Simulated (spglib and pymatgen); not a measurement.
## Rb₂InAgF₆ in Fm-3m

Space group Fm-3m (No. 225); a = b = c = 9.107 Å, α = β = γ = 90.00°

| atom | site | symmetry | x | y | z |
|---|---|---|---|---|---|
| Rb | 8c | -43m | 0.2500 | 0.2500 | 0.2500 |
| In | 4a | m-3m | 0.0000 | 0.0000 | 0.0000 |
| Ag | 4b | m-3m | 0.5000 | 0.5000 | 0.5000 |
| F | 24e | 4m.m | 0.0000 | 0.0000 | 0.2316 |

Task: What layers does a cut along (110) meet, and what is the surface unit cell?

Result: Surface mesh 6.440 Å × 9.107 Å, angle 90.0°, area 58.65 Å². The stacking repeats (up to a lateral shift) every 3.220 Å. Layers (atoms within 0.1 Å grouped), per mesh:

| layer | height (Å) | atoms | formal charge | gap to next (Å) |
|---|---|---|---|---|
| 1 | 0.00 | Ag F2 In Rb2 | +4 | 1.49 |
| 2 | 1.49 | F2 | -2 | 0.24 |
| 3 | 1.73 | F2 | -2 | 1.49 |

With formal charges Rb +1, In +3, Ag +1, F -1: the layers are charged, but a repeat unit that starts at layer 3 has no dipole, Tasker type II (non-polar for that cut).

Structure: Materials Project mp-1110608, relaxed with DFT. Worked out with spglib and pymatgen to 0.01 Å.
